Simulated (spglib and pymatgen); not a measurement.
```
CELL_PARAMETERS angstrom
      7.44706     0.00000     0.00000
      0.00000     7.44706     0.00000
      0.00000     0.00000     3.72294
ATOMIC_POSITIONS crystal
  Dy 0.67481 0.17481 0.50000
  Dy 0.32519 0.82519 0.50000
  Dy 0.82519 0.67481 0.50000
  Dy 0.17481 0.32519 0.50000
  Cd 0.00000 0.00000 0.00000
  Cd 0.50000 0.50000 0.00000
  Cu 0.12008 0.62008 0.00000
  Cu 0.87992 0.37992 0.00000
  Cu 0.37992 0.12008 0.00000
  Cu 0.62008 0.87992 0.00000
```

Give the reciprocal lattice vectors (with 2π) and the volume of the Brillouin zone.

rows in 1/Å:
```
0.8437  0.0000  0.0000
0.0000  0.8437  0.0000
0.0000  0.0000  1.6877
```

Zone volume 1.201 Å⁻³.

How many irreducible k-points remain of a Γ-centred 6×6×12 mesh, with time reversal?

70 of 432.

Structure: Materials Project mp-1206555, relaxed with DFT. Analysis: spglib and pymatgen, 0.01 Å.
